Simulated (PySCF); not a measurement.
Gas-phase reaction: Ga₂H₆ + CH₄ + C₅H₈ (cyclic) ⇌ 2 Ga(CH₃)₃

Energies from PySCF, thermal terms from the rigid-rotor harmonic-oscillator model, ideal gas at 1 bar. † marks an energy on the PBE0/def2-TZVP geometry and frequencies; other levels use their own. MP2 and CCSD(T) freeze the core. 6-31G* has spherical d functions here. All species are closed-shell singlets. B3LYP is the form with VWN-RPA correlation. Ga: all electrons, no relativistic terms. Methyl groups turn as free rotors in Ga(CH₃)₃. Ga₂H₆: computed as isolated molecules; such fragments, hydroxides, amides, oligomers or adducts are transient or little studied in the gas. MP2 isn't extrapolated to the basis-set limit; its ΔH°(298 K) is -145.8 kJ in def2-SVP and -194.2 kJ in def2-TZVPP. CCSD(T) isn't extrapolated to the basis-set limit. The harmonic model lacks anharmonicity and excited electronic states, which grow with temperature; levels with a mode under 35 cm⁻¹ are left out.

```tsv
level	ΔE electronic, kJ	ΔH°(298 K), kJ	ΔS°(298 K), J/K	ΔG°(1800 K), kJ
B3LYP/def2-TZVP†	-184	-162	-60	-54
BLYP/def2-TZVP†	-184	-162	-60	-54
CCSD(T)/def2-SVP†	-139	-117	-60	-9
HF/6-31G*	-167	-141	-65	-22
M06-2X/def2-TZVP†	-215	-193	-60	-85
MP2/def2-SVP†	-168	-146	-60	-37
PBE/def2-SVP	-153	-130	-59	-23
PBE0/def2-TZVP	-184	-162	-60	-54
r2SCAN/def2-TZVP†	-183	-161	-60	-53
LDA/def2-TZVP†	-160	-138	-60	-30
ωB97M-V/def2-TZVP†	-188	-166	-60	-58
```
ΔH° is lowest at M06-2X/def2-TZVP† and highest at CCSD(T)/def2-SVP†. No reference value is set beside these.
